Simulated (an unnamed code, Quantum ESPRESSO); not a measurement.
# Ir(100) under a row of overlayers, part 4 of 9

Which overlayers raise and which lower the work function of Ir(100), and does electronegativity predict it?

Quantum ESPRESSO 7.5; plane-wave DFT, PBE, GBRV ultrasoft pseudopotentials; geometry by the unnamed code with PAW datasets.

So far. Step 4 (Projections on atomic orbitals, clean face): The atomic orbitals miss 0.1 % of the occupied states; for empty states the projections can miss much more. Step 5 (Geometry from the unnamed code, O overlayer): The relaxation lowers the energy by 154 meV an atom. Held were the atoms numbered 1, 2 and 3; the forces quoted are those on the free ones.

## Step 6: SCF with pw.x, O overlayer

Level of this step: plane-wave DFT, PBE, GBRV ultrasoft pseudopotentials (Quantum ESPRESSO 7.5).

Input file O.esm.in:

```
&control
  prefix = 'O.esm'
  outdir = './out'
  pseudo_dir = './pseudo'
  calculation = 'scf'
  tprnfor = .true.
/
&system
  ibrav = 0
  nat = 6
  ntyp = 2
  ecutwfc = 40
  ecutrho = 200
  occupations = 'smearing'
  smearing = 'mv'
  degauss = 0.02
  assume_isolated = 'esm'
  esm_bc = 'bc1'
/
&electrons
  conv_thr = 1e-07
  mixing_beta = 0.4
  electron_maxstep = 120
  mixing_mode = 'local-TF'
/
ATOMIC_SPECIES
  Ir  192.2170  ir_pbe_v1.2.uspp.F.UPF
  O   15.9990  o_pbe_v1.2.uspp.F.UPF
CELL_PARAMETERS angstrom
  2.71529003980000 0.00000000000000 0.00000000000000
  0.00000000000000 2.71529003980000 0.00000000000000
  0.00000000000000 0.00000000000000 26.68000000000000
ATOMIC_POSITIONS crystal
  Ir  0.000000000000 0.000000000000 -0.166961126524
  Ir  0.500000000000 0.500000000000 -0.094997108524
  Ir  0.000000000000 0.000000000000 -0.023033090524
  Ir  0.500000000000 0.500000000000 0.051817605286
  Ir  0.000000000000 -0.000000000000 0.122884800756
  O   0.500000000000 0.500000000000 0.166961126524
K_POINTS automatic
  10 10 1 0 0 0
```

Launch:

```
> OMP_NUM_THREADS=1 mpirun -n 4 pw.x -nk 4 -in O.esm.in > O.esm.out
```

What it wrote:

```text
[banner, memory and clock lines left out]
Program PWSCF v.7.5 starts

          URL

     Message from routine setup:
     using ibrav=0 with symmetry is DISCOURAGED, use correct ibrav instead

     G-vector sticks info

     bravais-lattice index     =            0
     lattice parameter (alat)  =       5.1312  a.u.
     unit-cell volume          =    1327.4399 (a.u.)^3
     number of atoms/cell      =            6
     number of atomic types    =            2
     number of electrons       =        81.00
     number of Kohn-Sham states=           49
     kinetic-energy cutoff     =      40.0000  Ry
     charge density cutoff     =     200.0000  Ry
     scf convergence threshold =      1.0E-07
     mixing beta               =       0.4000
     number of iterations used =            8  local-TF  mixing
     Exchange-correlation= SLA  PW   PBE  PBE
                           (   1   4   3   4   0   0   0)

     Effective Screening Medium Method
     Boundary Conditions: Vacuum-Slab-Vacuum
     total charge in unit cell        =   0.0000
     grid points for fit at edges     =        4

     celldm(1)=   5.131155  celldm(2)=   0.000000  celldm(3)=   0.000000
     celldm(4)=   0.000000  celldm(5)=   0.000000  celldm(6)=   0.000000

     crystal axes: (cart. coord. in units of alat)
               a(1) = (   1.000000   0.000000   0.000000 )
               a(2) = (   0.000000   1.000000   0.000000 )
               a(3) = (   0.000000   0.000000   9.825838 )

     reciprocal axes: (cart. coord. in units 2 pi/alat)
               b(1) = (  1.000000  0.000000  0.000000 )
               b(2) = (  0.000000  1.000000  0.000000 )
               b(3) = (  0.000000  0.000000  0.101772 )

     PseudoPot. # 1 for Ir read from file:
     ./pseudo/ir_pbe_v1.2.uspp.F.UPF
     Pseudo is Ultrasoft + core correction, Zval = 15.0
     Generated by new atomic code, or converted to UPF format
     Using radial grid of  983 points,  7 beta functions with:
                l(1) =   0
                l(2) =   0
                l(3) =   1
                l(4) =   1
                l(5) =   1
                l(6) =   2
                l(7) =   2
     Q(r) pseudized with  8 coefficients,  rinner =    1.400   1.400   1.400
                                                       1.400   1.400

     PseudoPot. # 2 for O  read from file:
     ./pseudo/o_pbe_v1.2.uspp.F.UPF
     Pseudo is Ultrasoft + core correction, Zval =  6.0
     Generated by new atomic code, or converted to UPF format
     Using radial grid of  737 points,  5 beta functions with:
                l(1) =   0
                l(2) =   0
                l(3) =   1
                l(4) =   1
                l(5) =   2
     Q(r) pseudized with  8 coefficients,  rinner =    0.900   0.900   0.900
                                                       0.900   0.900

     atomic species   valence    mass     pseudopotential
     Ir               15.00   192.21700     Ir( 1.00)
     O                 6.00    15.99900     O ( 1.00)

      8 Sym. Ops. (no inversion) found

   Cartesian axes

     site n.     atom                  positions (alat units)
         1        Ir     tau(   1) = (   0.0000000   0.0000000  -1.6405330  )
         2        Ir     tau(   2) = (   0.5000000   0.5000000  -0.9334262  )
         3        Ir     tau(   3) = (   0.0000000   0.0000000  -0.2263194  )
         4        Ir     tau(   4) = (   0.5000000   0.5000000   0.5091514  )
         5        Ir     tau(   5) = (   0.0000000   0.0000000   1.2074461  )
         6        O      tau(   6) = (   0.5000000   0.5000000   1.6405330  )

     number of k points=    21  Marzari-Vanderbilt smearing, width (Ry)=  0.0200
                       cart. coord. in units 2pi/alat
        k(    1) = (   0.0000000   0.0000000   0.0000000), wk =   0.0200000
        k(    2) = (   0.0000000   0.1000000   0.0000000), wk =   0.0800000
        k(    3) = (   0.0000000   0.2000000   0.0000000), wk =   0.0800000
        k(    4) = (   0.0000000   0.3000000   0.0000000), wk =   0.0800000
        k(    5) = (   0.0000000   0.4000000   0.0000000), wk =   0.0800000
        k(    6) = (   0.0000000  -0.5000000   0.0000000), wk =   0.0400000
        k(    7) = (   0.1000000   0.1000000   0.0000000), wk =   0.0800000
        k(    8) = (   0.1000000   0.2000000   0.0000000), wk =   0.1600000
        k(    9) = (   0.1000000   0.3000000   0.0000000), wk =   0.1600000
        k(   10) = (   0.1000000   0.4000000   0.0000000), wk =   0.1600000
        k(   11) = (   0.1000000  -0.5000000   0.0000000), wk =   0.0800000
        k(   12) = (   0.2000000   0.2000000   0.0000000), wk =   0.0800000
        k(   13) = (   0.2000000   0.3000000   0.0000000), wk =   0.1600000
        k(   14) = (   0.2000000   0.4000000   0.0000000), wk =   0.1600000
        k(   15) = (   0.2000000  -0.5000000   0.0000000), wk =   0.0800000
        k(   16) = (   0.3000000   0.3000000   0.0000000), wk =   0.0800000
        k(   17) = (   0.3000000   0.4000000   0.0000000), wk =   0.1600000
        k(   18) = (   0.3000000  -0.5000000   0.0000000), wk =   0.0800000
        k(   19) = (   0.4000000   0.4000000   0.0000000), wk =   0.0800000
        k(   20) = (   0.4000000  -0.5000000   0.0000000), wk =   0.0800000
        k(   21) = (  -0.5000000  -0.5000000   0.0000000), wk =   0.0200000

     Dense  grid:    63583 G-vectors     FFT dimensions: (  24,  24, 240)

     Smooth grid:    45511 G-vectors     FFT dimensions: (  24,  24, 216)

     Initial potential from superposition of free atoms

     starting charge      78.4998, renormalised to      81.0000

     negative rho (up, down):  1.842E+00 0.000E+00
     Starting wfcs are   64 randomized atomic wfcs

     Self-consistent Calculation

     iteration #  1     ecut=    40.00 Ry     beta= 0.40
     Davidson diagonalization with overlap
     c_bands:  1 eigenvalues not converged
     c_bands:  2 eigenvalues not converged
     c_bands:  1 eigenvalues not converged
     c_bands:  4 eigenvalues not converged
     c_bands:  3 eigenvalues not converged
     ethr =  1.00E-02,  avg # of iterations = 14.6

     negative rho (up, down):  1.807E+00 0.000E+00

     total energy              =    -921.98959779 Ry
     estimated scf accuracy    <     593.03463530 Ry

     iteration #  2     ecut=    40.00 Ry     beta= 0.40
     Davidson diagonalization with overlap
     c_bands:  1 eigenvalues not converged
     ethr =  1.00E-02,  avg # of iterations = 16.5

     negative rho (up, down):  1.694E+00 0.000E+00

     total energy              =    -936.40370683 Ry
[...]
-56.6484 -56.3310 -56.2383 -56.1158 -56.0808 -56.0072 -55.8896 -55.7474
   -55.7175 -55.6581 -55.6222 -55.5550 -55.2356 -54.9333 -54.9116 -24.7012
   -14.1739 -13.6511 -13.3964 -12.7905 -11.8872 -11.7030 -11.3025 -11.0485
   -10.7603 -10.5514 -10.2051 -10.1079  -9.9173  -9.7046  -9.5297  -9.4034
    -9.3394  -9.0477  -8.7725  -8.2504  -7.8273  -7.1494  -6.6578  -6.2234
    -6.0555  -5.9254  -5.7634  -5.5317  -5.1542  -5.0304  -3.8676  -1.8312
    -0.8936

          k = 0.1000-0.5000 0.0000 (  5684 PWs)   bands (ev):

   -56.6879 -56.3475 -56.2334 -56.1336 -56.1238 -56.0135 -55.8889 -55.7476
   -55.7187 -55.6552 -55.6311 -55.5588 -55.2677 -54.9318 -54.9091 -24.6241
   -14.2259 -13.6200 -13.2910 -12.8899 -12.0338 -11.5417 -10.9767 -10.9177
   -10.7957 -10.7187 -10.4400 -10.1079  -9.9571  -9.7588  -9.4420  -9.4358
    -9.3283  -9.0221  -8.6410  -8.2546  -7.2218  -7.0262  -6.7495  -6.3037
    -5.7564  -5.6952  -5.4855  -5.3992  -3.8808  -3.8779  -3.3529  -3.2088
    -1.2792

          k = 0.2000 0.2000 0.0000 (  5655 PWs)   bands (ev):

   -56.4094 -56.3796 -56.2808 -56.0260 -55.9499 -55.8765 -55.8238 -55.8107
   -55.8053 -55.6277 -55.6198 -55.5805 -55.0270 -55.0246 -54.9366 -24.9780
   -14.5924 -13.6636 -12.5481 -12.3895 -12.0183 -11.7740 -11.7318 -11.5414
   -11.3190 -11.2157 -11.0347 -10.5887 -10.1356  -9.7215  -9.3547  -8.9616
    -8.8484  -8.7433  -8.6104  -8.4002  -8.2802  -7.9901  -7.5712  -7.2110
    -7.1507  -6.6848  -6.0985  -5.7416  -5.6471  -4.8791  -4.3791  -2.6695
    -0.7035

          k = 0.2000 0.3000 0.0000 (  5667 PWs)   bands (ev):

   -56.5269 -56.3779 -56.2671 -56.0371 -55.9943 -55.9552 -55.8875 -55.8292
   -55.8056 -55.6836 -55.6346 -55.6025 -55.1417 -55.0177 -54.9315 -24.7764
   -13.8025 -13.2218 -12.6188 -12.3175 -12.0631 -11.9280 -11.6044 -11.3392
   -11.2519 -10.9739 -10.7028 -10.5560 -10.4770 -10.0279  -9.6529  -8.9268
    -8.8278  -8.5853  -8.3406  -8.2654  -7.9326  -7.6018  -7.3719  -7.2848
    -6.6932  -6.3239  -5.9201  -5.6754  -5.1354  -5.0383  -3.5867  -1.7840
     0.1237

          k = 0.2000 0.4000 0.0000 (  5683 PWs)   bands (ev):

   -56.6306 -56.3744 -56.2706 -56.0881 -56.0608 -56.0164 -55.8848 -55.8311
   -55.7942 -55.6966 -55.6495 -55.6335 -55.2306 -55.0113 -54.9281 -24.6099
   -13.5031 -13.2189 -12.9173 -12.5862 -12.1758 -11.9945 -11.6350 -11.5529
   -11.1352 -11.0158 -10.4583 -10.2890 -10.0737  -9.9293  -9.6158  -9.1150
    -8.9465  -8.5989  -8.3941  -7.9988  -7.6242  -6.7828  -6.6535  -6.2709
    -5.9081  -5.6390  -5.5335  -5.4772  -5.0199  -4.1797  -2.6826  -0.8766
    -0.3890

          k = 0.2000-0.5000 0.0000 (  5682 PWs)   bands (ev):

   -56.6699 -56.3779 -56.2753 -56.1113 -56.0996 -56.0234 -55.8817 -55.8271
   -55.7891 -55.6857 -55.6688 -55.6462 -55.2633 -55.0089 -54.9269 -24.5453
   -13.5100 -13.3479 -12.9399 -12.6962 -12.3262 -11.8523 -11.7942 -11.5560
   -11.2118 -11.0334 -10.3366 -10.1151 -10.1121  -9.6535  -9.6352  -9.1785
    -9.0128  -8.6297  -8.1769  -8.1617  -7.0047  -6.9149  -6.4256  -5.9418
    -5.6807  -5.5800  -5.2436  -5.2085  -3.0216  -2.9823  -2.3436  -2.3067
    -0.3692

          k = 0.3000 0.3000 0.0000 (  5683 PWs)   bands (ev):

   -56.5156 -56.4994 -56.2425 -56.0214 -56.0008 -55.9912 -55.9222 -55.8959
   -55.8677 -55.7213 -55.6961 -55.6255 -55.1353 -55.1346 -54.9269 -24.6228
   -13.3213 -12.8817 -12.6560 -12.4055 -12.2334 -11.9724 -11.8505 -11.6967
   -11.3069 -11.2330 -11.0597 -10.5213 -10.3231 -10.0062  -9.7682  -8.3645
    -8.1407  -7.8869  -7.7951  -7.6464  -7.4600  -7.4240  -7.1784  -7.1066
    -6.7472  -6.0552  -5.6817  -5.6221  -4.8706  -4.2583  -2.7401  -1.1713
     0.4608

          k = 0.3000 0.4000 0.0000 (  5687 PWs)   bands (ev):

   -56.6108 -56.4964 -56.2345 -56.0643 -56.0536 -56.0383 -55.9311 -55.8983
   -55.8646 -55.7481 -55.7192 -55.6587 -55.2261 -55.1299 -54.9235 -24.4969
   -13.4469 -13.1122 -12.8152 -12.6001 -12.5130 -12.3298 -12.1235 -11.8712
   -11.6329 -11.2094 -10.9491 -10.4864 -10.0639  -9.4306  -9.2378  -8.2781
    -8.0589  -7.6171  -7.5206  -7.2519  -7.0843  -6.5757  -6.4412  -6.1974
    -5.6776  -5.5587  -5.3943  -5.0875  -4.7556  -3.1240  -1.6589  -0.2740
     0.1378

          k = 0.3000-0.5000 0.0000 (  5708 PWs)   bands (ev):

   -56.6496 -56.4941 -56.2380 -56.0902 -56.0874 -56.0457 -55.9259 -55.8955
   -55.8577 -55.7496 -55.7233 -55.6817 -55.2598 -55.1280 -54.9223 -24.4483
   -13.5661 -13.2203 -12.7722 -12.7327 -12.6571 -12.5626 -12.2570 -11.9223
   -11.8616 -11.2189 -10.9519 -10.2531  -9.8753  -9.1495  -8.9941  -8.2806
    -8.1427  -7.6049  -7.3961  -7.3869  -6.6275  -6.5344  -6.0091  -5.7886
    -5.2728  -5.2654  -5.1722  -5.0903  -2.5772  -2.4241  -1.1429  -0.9460
     0.3778

          k = 0.4000 0.4000 0.0000 (  5692 PWs)   bands (ev):

   -56.5999 -56.5954 -56.1995 -56.1011 -56.0858 -56.0257 -56.0146 -55.9160
   -55.8535 -55.8025 -55.7472 -55.6851 -55.2236 -55.2223 -54.9199 -24.4054
   -13.6328 -13.3382 -13.3063 -12.9035 -12.8085 -12.5230 -12.5154 -12.1679
   -11.5303 -11.4103 -11.4012 -10.3679  -9.9706  -8.6960  -8.3149  -7.8057
    -7.5820  -6.9163  -6.5615  -6.3415  -6.3400  -5.9340  -5.8309  -5.6405
    -5.5809  -5.4723  -5.0840  -4.7566  -4.1054  -1.9654  -0.5652  -0.3203
     0.4167

          k = 0.4000-0.5000 0.0000 (  5712 PWs)   bands (ev):

   -56.6361 -56.5939 -56.1892 -56.1177 -56.1085 -56.0516 -56.0142 -55.9117
   -55.8476 -55.8137 -55.7594 -55.6997 -55.2577 -55.2219 -54.9186 -24.3705
   -13.6873 -13.5306 -13.3162 -13.1707 -12.8452 -12.8297 -12.5207 -12.3933
   -11.6918 -11.5777 -11.3001 -10.0998  -9.8988  -8.1606  -8.1536  -7.7205
    -7.5937  -6.8636  -6.4346  -5.9366  -5.9359  -5.8823  -5.5084  -5.4640
    -5.1128  -4.9773  -4.9454  -4.5626  -2.3251  -2.2232  -0.1940  -0.1635
     0.8912

          k =-0.5000-0.5000 0.0000 (  5720 PWs)   bands (ev):

   -56.6320 -56.6320 -56.1548 -56.1393 -56.1393 -56.0494 -56.0494 -55.9044
   -55.8332 -55.8332 -55.7837 -55.7076 -55.2570 -55.2570 -54.9172 -24.3409
   -13.6350 -13.5542 -13.5414 -13.5414 -12.9012 -12.8444 -12.7264 -12.7264
   -11.7542 -11.4919 -11.4919  -9.8432  -9.8432  -7.8077  -7.7138  -7.6388
    -7.6388  -6.7408  -6.2669  -5.6684  -5.3373  -5.3036  -5.3036  -5.2396
    -4.7647  -4.6601  -4.6017  -3.9270  -2.3499  -2.3499   0.3436   0.3436
     1.8533

     the Fermi energy is    -6.2155 ev

!    total energy              =    -940.89847542 Ry
     estimated scf accuracy    <       0.00000003 Ry
     smearing contrib. (-TS)   =       0.00087809 Ry
     internal energy E=F+TS    =    -940.89935351 Ry

     The total energy is F=E-TS. E is the sum of the following terms:
     one-electron contribution =   20297.63150709 Ry
     hartree contribution      =  -10162.03169509 Ry
     xc contribution           =    -258.97374841 Ry
     ewald contribution        =  -10817.52541709 Ry

     convergence has been achieved in  50 iterations

     negative rho (up, down):  1.574E+00 0.000E+00

     Forces acting on atoms (cartesian axes, Ry/au):

     atom    1 type  1   force =     0.00000000    0.00000000    0.02462300
     atom    2 type  1   force =     0.00000000    0.00000000   -0.03198087
     atom    3 type  1   force =     0.00000000    0.00000000    0.00707305
     atom    4 type  1   force =     0.00000000    0.00000000    0.00058270
     atom    5 type  1   force =     0.00000000    0.00000000   -0.00150500
     atom    6 type  2   force =     0.00000000    0.00000000    0.00114937

     Total force =     0.041025     Total SCF correction =     0.001603

     XML data file, charge density, pseudopotentials, collected wavefunctions

Note: The following floating-point exceptions are signalling: IEEE_DIVIDE_BY_ZERO IEEE_UNDERFLOW_FLAG IEEE_DENORMAL
Note: The following floating-point exceptions are signalling: IEEE_DIVIDE_BY_ZERO IEEE_UNDERFLOW_FLAG IEEE_DENORMAL
Note: The following floating-point exceptions are signalling: IEEE_DIVIDE_BY_ZERO IEEE_UNDERFLOW_FLAG IEEE_DENORMAL
Note: The following floating-point exceptions are signalling: IEEE_DIVIDE_BY_ZERO IEEE_UNDERFLOW_FLAG IEEE_DENORMAL
```

Read from the output:

* free energy: -12801.5759 eV
* Fermi energy: -6.215 eV
* vacuum line at the lower end of the cell, over the Fermi level: 5.564 eV
* vacuum line at the upper end of the cell, over the Fermi level: 6.867 eV

The potential energy, planar mean oscillates, so the rows of the table below give means over windows of 1.89 Å about each position, cut where the curve ends. Its maxima inside the range that stand out by 2 % of the span (Å: eV): -3.5: -4.00, -1.6: -4.20, 0.3: -3.44, 2.3: -4.63. Its minima: -4.5: -22.4, -2.6: -22.9, -0.7: -22.8, 1.3: -23.0, 3.3: -23.7.

Electrostatic potential energy of an electron; zero at the Fermi level. Potential energy, planar mean against z; means over each step:

```
 z (Å)  potential energy, planar mean (eV)
-12.39                                5.56
-10.50                                5.56
 -8.61                                5.56
 -6.72                                5.18
 -4.83                               -11.4
 -2.94                               -14.0
 -1.05                               -14.1
  0.84                               -13.4
  2.73                               -14.7
  4.62                               -3.95
  6.51                                6.80
  8.40                                6.87
 10.29                                6.87
 12.18                                6.87
```

The covered face stands at 6.87 eV against 5.56 eV when clean.

Inside the slab this potential holds the local part of the pseudopotentials, which can be repulsive at the nuclei; only its value in the vacuum has a meaning of its own.

[end of part 4 of 9]

[Logs are printed without paths, hosts, clocks, repeated set-up lines and the standing remarks that a program may print on its own settings, such as how far it seeks lower states.]

[Hosts, paths, dates, database ids (printed as entryN), source tags and the programs' standing remarks are cut or masked in the printed files.]

[Maps of the electrostatic potential energy from the unnamed code leave out the sawtooth potential of an applied field or a dipole correction, so their vacuum need not be flat; planar profiles and work functions include it.]
